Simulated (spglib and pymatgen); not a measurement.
An unreduced description of a crystal follows.

```
CELL_PARAMETERS angstrom
     -8.61606     2.17830     5.60155
     -7.56219    12.59337     4.72151
      3.47735   -10.84045    -8.58811
ATOMIC_POSITIONS crystal
  Ba 0.16949 0.16681 0.58744
  Ba 0.71669 0.89321 0.65164
  Ba 0.44309 0.03001 0.11954
  Ba 0.50729 0.49791 0.98274
  Ba 0.37889 0.56211 0.25634
  Mn 0.94469 0.77921 0.15964
  Mn 0.94149 0.28081 0.07944
  Mn 0.36289 0.07011 0.37034
  Mn 0.52329 0.98991 0.86874
  O  0.34869 0.82831 0.69224
  O  0.73969 0.12951 0.10914
  O  0.34869 0.32611 0.19004
  O  0.14649 0.93051 0.12994
  O  0.92669 0.04041 0.72344
  O  0.44309 0.53001 0.61954
  O  0.08629 0.95951 0.91784
  O  0.69129 0.40591 0.15384
  O  0.37449 0.06431 0.74364
  O  0.95949 0.01961 0.51564
  O  0.95949 0.52401 0.02004
  O  0.79989 0.60271 0.82344
  O  0.79989 0.10051 0.32124
  O  0.19489 0.65411 0.08524
  O  0.08629 0.45731 0.41564
  O  0.73969 0.63391 0.61354
  O  0.92669 0.53601 0.21904
  O  0.53749 0.73391 0.04904
  O  0.53749 0.23171 0.54684
  O  0.14649 0.42611 0.62554
  O  0.51169 0.99571 0.49544
  Sm 0.93789 0.78261 0.95044
  Sm 0.94829 0.27741 0.28864
  Sm 0.15829 0.67241 0.53054
  Sm 0.26509 0.61901 0.76194
  Sm 0.62109 0.44101 0.47714
  Sm 0.10489 0.19911 0.87214
  Sm 0.78129 0.86091 0.36694
  Sm 0.72789 0.38761 0.70854
```

Question: Find the space group, the conventional cell and the occupied Wyckoff positions.

Answer: Tetragonal, point group 4/m, Pearson symbol tI76; the primitive cell holds 38 atoms. Sites, in one of the equivalent choices of origin:

Space group I4/m (No. 87); a = 14.2605 Å, b = 14.2605 Å, c = 5.8915 Å, α = 90.00°, β = 90.00°, γ = 90.00°

```tsv
atom	site	symmetry	x	y	z
Ba	8h	m..	0.1368	0.4679	0.0000
Ba	2a	4/m..	0.0000	0.0000	0.0000
Sm	8h	m..	0.0890	0.1424	0.5000
Sm	8h	m..	0.2474	0.1691	0.0000
Mn	8h	m..	0.0401	0.2508	0.0000
O	16i	1	0.1483	0.2582	0.2478
O	16i	1	0.1784	0.0472	0.2489
O	8h	m..	0.3759	0.0343	0.0000
O	2b	4/m..	0.0000	0.0000	0.5000
```

Structure: Materials Project mp-19471, relaxed with DFT. (spglib and pymatgen; tolerance 0.01 Å.)
